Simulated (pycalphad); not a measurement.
# Phase fractions of Al-1.031Zn-0.3564Mg-0.8853Cu (wt.%)

CALPHAD calculation (pycalphad, COST 507 light-alloy database (1999)), 1 atm. The database dates from 1999; later assessments differ in places, in temperatures and in the compounds included. Not assessed as a whole: an extrapolation from subsystems, which can miss ternary compounds. Amounts are mole fractions of atoms. Diffusion is slow at the low end, where real alloys seldom reach equilibrium.

| T (°C) | LIQUID | FCC_A1 | ALCU_THETA | SPHASE | LAVES_C14 |
|---|---|---|---|---|---|
| 667 | 1.000 | - | - | - | - |
| 627 | - | ? | - | - | - |
| 327 | - | 0.998 | 0.002 | - | - |
| 287 | - | ? | ? | - | - |
| 247 | - | 0.991 | 0.007 | 0.002 | - |
| 207 | - | 0.988 | 0.004 | 0.007 | - |
| 167 | - | 0.986 | 0.003 | 0.010 | 0.001 |
| 127 | - | 0.983 | 0.004 | 0.009 | 0.004 |
| 87 | - | 0.982 | 0.005 | 0.008 | 0.005 |

**Question.** Complete the blanks.

**Answer.** 
- 627, FCC_A1: 1.000
- 287, FCC_A1: 0.994
- 287, ALCU_THETA: 0.006

Database names, with the compositions (at.%) that they take in these runs: ALCU_THETA: Al 67 Cu 33; SPHASE: Al 50 Mg 25 Cu 25; LAVES_C14: Zn 58-63 Mg 33 Al 2-5 Cu 1-3. FCC_A1 is fcc.
